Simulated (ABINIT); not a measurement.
Input and output of a self-consistent single point for CsCaH3 (P1, 5 atoms in the cell) (ABINIT).

Method: PBEsol, PAW (JTH v2.0 PBE PAW, files made for PBE) (plane waves; ABINIT).

The change in words: atoms moved at random. Reference geometry:
```
CsCaH3
1.0
    4.62119     0.00000     0.00000
    0.00000     4.62119     0.00000
    0.00000     0.00000     4.62119
Cs Ca H
1 1 3
Direct
  0.00000   0.00000   0.00000
  0.50000   0.50000   0.50000
  0.50000   0.00000   0.50000
  0.00000   0.50000   0.50000
  0.50000   0.50000   0.00000
```

Reference input (self-consistent single point, DFT, PBEsol, plane waves, PAW (JTH v2.0 PBE PAW, files made for PBE)): pseudos = [Cs.GGA_PBE-JTH.xml, Ca.GGA_PBE-JTH.xml, H.GGA_PBE-JTH.xml]; ecut = 30 Ha; pawecutdg = 60 Ha; ixc = -116133; occopt = 3; tsmear = 0.00036749 Ha; ngkpt = 6 6 6; nshiftk = 1; shiftk = 0 0 0; potentials = JTH v2.0 PBE PAW; nband = 16; kptopt = 1. This run's input differs from it in these lines:

```diff
@@ -13,7 +13,7 @@
 xred
-         0.0000000000    0.0000000000    0.0000000000
-         0.5000000000    0.5000000000    0.5000000000
-         0.5000000000    0.0000000000    0.5000000000
-         0.0000000000    0.5000000000    0.5000000000
-         0.5000000000    0.5000000000    0.0000000000
+         0.9962540000    0.9818430000    0.9974110000
+         0.5068250000    0.5031770000    0.4991900000
+         0.5008020000    0.0059860000    0.5039100000
+         0.9961040000    0.5020070000    0.4984120000
+         0.5000150000    0.5069870000    0.0010760000
 ecut 30
```

Output (repeated stretches shortened):

```
--- !BeginCycle
solver: {iscf: 17, nstep: 80, nline: 4, wfoptalg: 10, }
tolerances: {toldfe: 1.00E-09, }
...

     iter   Etot(hartree)      deltaE(h)  residm     nres2
 ETOT  1  -59.249982629464    -5.925E+01 5.634E-02 1.692E+01
 ETOT  2  -59.254486728766    -4.504E-03 2.921E-02 1.315E+00
 ETOT  3  -59.250336920622     4.150E-03 7.848E-03 2.461E-01
 ETOT  4  -59.249817741114     5.192E-04 4.983E-03 3.928E-02
 ETOT  5  -59.249729391940     8.835E-05 1.808E-03 2.726E-03
   [... 2 lines left out ...]
 ETOT  8  -59.249729305850    -8.021E-08 9.777E-04 7.021E-07
 ETOT  9  -59.249729307248    -1.398E-09 6.506E-04 4.676E-08
 ETOT 10  -59.249729307463    -2.152E-10 6.653E-04 2.770E-09
 ETOT 11  -59.249729307484    -2.031E-11 4.984E-04 3.158E-10
 At SCF step   11, etot is converged :
  for the second time, diff in etot=  2.031E-11 < toldfe=  1.000E-09

 Cartesian components of stress tensor (hartree/bohr^3)
  sigma(1 1)=  3.64768459E-05  sigma(3 2)= -8.84275048E-08
  sigma(2 2)=  3.86513537E-05  sigma(3 1)= -1.54427702E-07
  sigma(3 3)=  3.87983579E-05  sigma(2 1)= -7.82727674E-07

 ----iterations are completed or convergence reached----

 reduced coordinates (array xred) for    5 atoms
       0.996254000000      0.981843000000      0.997411000000
       0.506825000000      0.503177000000      0.499190000000
       0.500802000000      0.005986000000      0.503910000000
       0.996104000000      0.502007000000      0.498412000000
       0.500015000000      0.506987000000      0.001076000000
 cartesian forces (eV/Angstrom) at end:
   [... lines left out ...]
 Fermi (or HOMO) energy (hartree) =   0.01251   Average Vxc (hartree)=  -0.30565
   [... lines left out ...]
'-kT*entropy'       : -2.73287329279757E-15
total_energy        : -5.92497309020049E+01
total_energy_eV     : -1.61226717117616E+03
...

-Cartesian components of stress tensor (GPa)         [Pressure= -1.1173E+00 GPa]
- sigma(1 1)=  1.07318568E+00  sigma(3 2)= -2.60162657E-03
- sigma(2 2)=  1.13716189E+00  sigma(3 1)= -4.54341908E-03
- sigma(3 3)=  1.14148691E+00  sigma(2 1)= -2.30286394E-02

 Calculation completed.
```

The run converged in 11 iterations. 

The starting cell comes from a database of computed structures (which also holds hypothetical and non-ambient phases and stackings), without a prior relaxation at this level. For this run, on top of that: atoms moved at random. The potentials were made for another functional than the one used.

These are the values that this program gave, and no reference: the one-centre exchange-correlation terms come from a truncated expansion.

Cost on one core of a shared machine: roughly 7 min.
